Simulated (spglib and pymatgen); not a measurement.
CeZnGe in P6₃/mmc

```cif
data_Ce4Ge4Zn4
_chemical_formula_sum 'Ce4 Zn4 Ge4'
_space_group_name_H-M_alt 'P63/mmc'
_space_group_IT_number 194
_space_group_name_Hall '-P 6c 2c'
_cell_length_a 4.27720
_cell_length_b 4.27720
_cell_length_c 16.79895
_cell_angle_alpha 90.000
_cell_angle_beta 90.000
_cell_angle_gamma 120.000
loop_
_atom_site_label
_atom_site_type_symbol
_atom_site_symmetry_multiplicity
_atom_site_Wyckoff_symbol
_atom_site_fract_x
_atom_site_fract_y
_atom_site_fract_z
_atom_site_occupancy
Ce1 Ce 2 b 0.00000 0.00000 0.25000 1
Ce2 Ce 2 a 0.00000 0.00000 0.00000 1
Zn1 Zn 4 f 0.33333 0.66667 0.14318 1
Ge1 Ge 4 f 0.66667 0.33333 0.11669 1
```

Task: Decompose the zone-centre vibrations into irreducible representations and say which are IR or Raman active.

Result: Point group 6/mmm, 12 atoms in the primitive cell, 36 modes. Γ = 2A1g + 3B1g + 2E1g + 3E2g + 4A2u + 3B2u + 4E1u + 3E2u. Acoustic: A2u + E1u. IR active: 3A2u + 3E1u. Raman active: 2A1g + 2E1g + 3E2g. Silent: 3B1g + 3B2u + 3E2u. (Labels as in phonopy's character tables, standard setting.)

Structure: Materials Project mp-19927, relaxed with DFT. Worked out with spglib and pymatgen to 0.01 Å.
